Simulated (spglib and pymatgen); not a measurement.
# TaRh2 in Pnma

Space group Pnma (No. 62); a = 5.4765 Å, b = 4.0140 Å, c = 8.2201 Å, α = β = γ = 90.00°

```
atom  site  symmetry       x       y       z
----  ----  --------  ------  ------  ------
Ta      4c       .m.  0.1639  0.7500  0.1027
Rh      4c       .m.  0.1473  0.7500  0.4263
Rh      4c       .m.  0.4125  0.2500  0.2682
```

### Question
Do the factor-group analysis of the Γ-point phonons.

### Answer
Point group mmm, 12 atoms in the primitive cell, 36 modes. Γ = 6Ag + 3B1g + 6B2g + 3B3g + 3Au + 6B1u + 3B2u + 6B3u. Acoustic: B1u + B2u + B3u. IR active: 5B1u + 2B2u + 5B3u. Raman active: 6Ag + 3B1g + 6B2g + 3B3g. Silent: 3Au. (Labels as in phonopy's character tables, standard setting.)

The structure is the DFT-relaxed one (GGA, GGA+U or r2SCAN) of Materials Project entry mp-1103212. Analysis: spglib and pymatgen, 0.01 Å.
